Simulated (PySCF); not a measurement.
Precursor series Sc N(CH3)2-Br. All species are isolated molecules in the gas phase. One relaxed conformer stands for each flexible species; it need not be the lowest.

The HOMO from two functionals at the same geometries (PBE-D3(BJ)/def2-SVP), both in PySCF: PBE-D3(BJ)/def2-TZVP and TPSSh-D3(BJ)/def2-TZVP. 

| species | TPSSh-D3(BJ)/def2-TZVP (eV) |
|---|---|
| 1 of 3 N(CH3)2 replaced by Br ([Sc(N(CH3)2)2(Br)]) | -5.63 |
| 2 of 3 N(CH3)2 replaced by Br ([Sc(N(CH3)2)(Br)2]) | -6.40 |
| 3 of 3 N(CH3)2 replaced by Br | -7.93 |

Task: What does PBE-D3(BJ)/def2-TZVP give for each?

Result: 
- 1 of 3 N(CH3)2 replaced by Br ([Sc(N(CH3)2)2(Br)]): -5.10
- 2 of 3 N(CH3)2 replaced by Br ([Sc(N(CH3)2)(Br)2]): -5.85
- 3 of 3 N(CH3)2 replaced by Br: -7.33
Over these rows, drawn at random from the members with no instability flagged (it was tested for open shells, ions and some series alone), PBE minus TPSSh-D3(BJ): mean +0.56 eV, from +0.54 eV to +0.60 eV.
